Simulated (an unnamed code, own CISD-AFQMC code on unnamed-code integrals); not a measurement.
CHAlN, SMILES `N#[C][AlH-]` (lower singlet) (charge -1, multiplicity 1). This singlet lies 0.81 eV below the relaxed triplet at the level composite: frozen-core CCSD(T) with HF/aug-cc-pVQZ and the correlation energy extrapolated as X^-3 from aug-cc-pVTZ and aug-cc-pVQZ, plus phaseless AFQMC minus CCSD(T) in aug-cc-pVDZ // B3LYP-D3(BJ)/def2-TZVPD (unnamed code), with a statistical error of ±0.02 eV.

Cartesian coordinates (Å):
```xyz
4

N      1.8963    -0.5139     0.7335
C      0.8412    -0.0646     0.5428
Al    -0.9218     0.9963     0.2113
H     -1.8157    -0.4179     0.1256
```
Charge -1, spin multiplicity 1.

Frozen-core energies in aug-cc-pVDZ from the unnamed code at a geometry from B3LYP-D3(BJ)/def2-TZVPD; the HF reference has <S^2> = 0.00 (restricted, and unstable towards unrestricted orbitals) and the T1 diagnostic is 0.017.

```tsv
level	energy (Ha)	difference from CCSDT(Q) (mHa)
HF	-334.83417	400.40
MP2	-335.19125	43.31
CCSD	-335.21471	19.86
CCSD(T)	-335.23209	2.47
CCSDT	-335.23270	1.86
phaseless AFQMC, CISD trial (own CISD-AFQMC code on the unnamed code integrals; ±0.40 mHa)	-335.23309	1.47
CCSDT(Q)	-335.23456	0.00
```
